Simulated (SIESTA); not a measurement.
SIESTA run on MoS₂ (P3m1, 6 atoms in the cell): self-consistent single point.

Level of theory: GGA PBE, numerical atomic orbitals DZP, PseudoDojo PBE standard norm-conserving potentials (rewritten from UPF to PSML) in SIESTA 5.4.2.

```yaml
crystal:
  lattice:
    - [1.57210, -2.72296, 0.00000]
    - [1.57210, 2.72296, 0.00000]
    - [0.00000, 0.00000, 12.23850]
  atoms:
    - { symbol: Mo, position: [0.33333, 0.66667, 0.25409] }
    - { symbol: Mo, position: [0.66667, 0.33333, 0.75000] }
    - { symbol: S, position: [0.33333, 0.66667, 0.87900] }
    - { symbol: S, position: [0.66667, 0.33333, 0.37900] }
    - { symbol: S, position: [0.66667, 0.33333, 0.12100] }
    - { symbol: S, position: [0.33333, 0.66667, 0.62100] }
```

Reference input (self-consistent single point, DFT, GGA PBE, numerical atomic orbitals DZP, PseudoDojo PBE standard norm-conserving potentials (rewritten from UPF to PSML)): XC.functional = GGA; XC.authors = PBE; potentials = PseudoDojo PBE standard; PAO.BasisSize = DZP; PAO.EnergyShift = 0.005 Ry; MeshCutoff = 400 Ry; kgrid.MonkhorstPack = 4 4 1; OccupationFunction = FD; ElectronicTemperature = 0.01 eV; MaxSCFIterations = 150; SCF.Mixer.Method = Broyden; SCF.Mixer.Weight = 0.25. This run's input differs from it in these lines:

```diff
@@ -43,3 +43,6 @@
 SCF.Mixer.History            6
-SCF.DM.Tolerance             1.0E-04
+SCF.DM.Converge              false
+SCF.H.Converge               false
+SCF.FreeE.Converge           true
+SCF.FreeE.Tolerance          1.0E-12 eV
 Diag.ParallelOverK           true
```

Output (repeated stretches shortened):

```
        iscf     Eharris(eV)        E_KS(eV)     FreeEng(eV)     dDmax    Ef(eV) dHmax(eV)
   scf:    1    -4948.473630    -5005.313730    -5005.313730  0.772357 -2.852568 17.859199
   scf:    2    -4998.863752    -5020.157270    -5020.157270  0.611286 -4.168687  6.742908
   scf:    3    -5024.931331    -5025.073198    -5025.073198  0.228738 -3.660722  1.569084
   scf:    4    -5025.343734    -5025.311208    -5025.311208  0.044896 -3.794896  0.985286
   scf:    5    -5025.424161    -5025.417750    -5025.417750  0.062778 -3.749648  0.318401
   [... 141 lines left out ...]
   scf:  147    -5025.436777    -5025.436777    -5025.436777  0.000019 -3.763075  0.000432
   scf:  148    -5025.436777    -5025.436777    -5025.436777  0.000013 -3.763068  0.000281
   scf:  149    -5025.436777    -5025.436777    -5025.436777  0.000008 -3.763073  0.000190
   scf:  150    -5025.436777    -5025.436777    -5025.436777  0.000006 -3.763069  0.000149
SCF_NOT_CONV: SCF did not converge in maximum number of steps (required).
SCF_NOT_CONV: SCF did not converge in maximum number of steps (required).
Geom step, scf iteration, dDmax, dHmax:    0   150      0.000006     0.000011
Geom step, scf iteration, dDmax, dHmax:    0   150      0.000006     0.000011

ABNORMAL_TERMINATION
ABNORMAL_TERMINATION
Stopping Program from Node:    0
Stopping Program from Node:    0
```

The run ended unconverged after 150 iterations. 

The starting cell has typed, rounded lattice constants, without a prior relaxation at this level. Its lattice was rescaled by up to half a per cent. One atom was moved a little off its site on purpose. Values carry the incompleteness of an atom-centred basis.

Cost on one core of a shared machine: roughly 3 min.
